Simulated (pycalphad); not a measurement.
All values are pycalphad results on the COST 507 light-alloy database (1999) (1 atm), not direct measurements. The database dates from 1999; later assessments differ in places, in temperatures and in the compounds included. Amounts are mole fractions of atoms. Diffusion is slow at the low end, where real alloys seldom reach equilibrium.

Problem. Give the equilibrium state of Cu-0.59Cr (at.%) at 327 °C.

Solution. FCC_A1, fraction 0.994, with <0.01 Cr at.%; BCC_A2, fraction 0.006, with >99.99 Cr at.%.

FCC_A1 is fcc; BCC_A2 is bcc.
